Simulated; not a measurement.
C2H5B, SMILES `C=BC` (charge 0, multiplicity 1).

Cartesian coordinates (Å):
```xyz
8

C      1.6256    -0.0302    -0.1055
B      0.2479     0.0222    -0.0770
C     -1.2774     0.0421    -0.0691
H      2.2506     0.7615     0.2931
H      2.1676    -0.8689    -0.5294
H     -1.6129    -0.8804    -0.5600
H     -1.6974     0.8733    -0.6396
H     -1.7043     0.0409     0.9359
```
Charge 0, multiplicity 1.

Frozen-core energies in 6-31g from the program at a geometry from B3LYP-D3(BJ)/def2-TZVP; the HF reference has <S^2> = 0.00 and the T1 diagnostic is 0.012.

| level | energy (Ha) |
|---|---|
| HF | -103.24384 |
| MP2 | -103.46937 |
| CCSD | -103.50434 |
| CCSD(T) | -103.51121 |

Estimate the energies of CCSDT and CCSDT(Q), and give each level's difference from CCSDT(Q).


```csv
level,energy (Ha),difference from CCSDT(Q) (mHa)
MP2,-103.46937,42.94
CCSD,-103.50434,7.96
CCSD(T),-103.51121,1.09
CCSDT,-103.51194,0.36
CCSDT(Q),-103.51230,0.00
```
